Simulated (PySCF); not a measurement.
Gas-phase reaction: 2 BiF3 + 6 Cl = 2 BiCl3 + 3 F2

Computed with PySCF and rigid-rotor harmonic-oscillator thermochemistry at 1 bar. † marks an energy on the PBE0/def2-TZVP geometry and frequencies; other levels use their own. CCSD(T) freezes the core. Open shells (unrestricted): Cl (multiplicity 2); the rest are closed-shell singlets. Spin-orbit splitting is ignored; it lowers the true energy and changes the entropy of Cl. B3LYP is the form with VWN-RPA correlation. Bi: scalar-relativistic def2 core potential, no spin-orbit coupling. CCSD(T) isn't extrapolated to the basis-set limit.

```json
[
 {"level": "B3LYP/def2-TZVP†", "ΔH°(298 K), kJ": "223"},
 {"level": "CCSD(T)/def2-SVP†", "ΔH°(298 K), kJ": "___"},
 {"level": "CCSD(T)/def2-TZVPP†", "ΔH°(298 K), kJ": "211"},
 {"level": "HF/def2-TZVP†", "ΔH°(298 K), kJ": "716"},
 {"level": "M06-2X/def2-TZVP†", "ΔH°(298 K), kJ": "___"},
 {"level": "PBE/def2-SVP", "ΔH°(298 K), kJ": "-46"},
 {"level": "PBE0/def2-QZVP†", "ΔH°(298 K), kJ": "___"},
 {"level": "r2SCAN/def2-TZVP†", "ΔH°(298 K), kJ": "144"},
 {"level": "LDA/def2-TZVP†", "ΔH°(298 K), kJ": "-132"},
 {"level": "ωB97M-V/def2-TZVP†", "ΔH°(298 K), kJ": "151"},
 {"level": "ωB97X-V/def2-TZVP†", "ΔH°(298 K), kJ": "___"}
]
```

Problem. What belongs in the gaps?

Solution. 
- CCSD(T)/def2-SVP†, ΔH°(298 K), kJ: 247
- M06-2X/def2-TZVP†, ΔH°(298 K), kJ: 195
- PBE0/def2-QZVP†, ΔH°(298 K), kJ: 167
- ωB97X-V/def2-TZVP†, ΔH°(298 K), kJ: 177
